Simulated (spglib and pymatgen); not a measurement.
Cs₂Ni(PS₃)₂ in P2₁/c

```cif
data_Cs4Ni2P4S12
_chemical_formula_sum 'Cs4 Ni2 P4 S12'
_space_group_name_H-M_alt 'P21/c'
_space_group_IT_number 14
_space_group_name_Hall '-P 2ybc'
_cell_length_a 5.94558
_cell_length_b 12.93797
_cell_length_c 9.56936
_cell_angle_alpha 90.000
_cell_angle_beta 124.799
_cell_angle_gamma 90.000
loop_
_atom_site_label
_atom_site_type_symbol
_atom_site_symmetry_multiplicity
_atom_site_Wyckoff_symbol
_atom_site_fract_x
_atom_site_fract_y
_atom_site_fract_z
_atom_site_occupancy
Cs1 Cs 4 e 0.29587 0.32807 0.03095 1
Ni1 Ni 2 a 0.00000 0.00000 0.00000 1
P1 P 4 e 0.66658 0.03801 0.11871 1
S1 S 4 e 0.47165 0.07328 0.22988 1
S2 S 4 e 0.02461 0.43281 0.26818 1
S3 S 4 e 0.79614 0.15442 0.03818 1
```

Task: How many optical modes are there at Γ, of which symmetry, and which show in IR and Raman spectra?

Result: Point group 2/m, 22 atoms in the primitive cell, 66 modes. Γ = 15Ag + 15Bg + 18Au + 18Bu. Acoustic: Au + 2Bu. IR active: 17Au + 16Bu. Raman active: 15Ag + 15Bg. Silent: none. (Labels as in phonopy's character tables, standard setting.)

Coordinates from mp-553980 of the Materials Project (computed, not measured). Analysis: spglib and pymatgen, 0.01 Å.
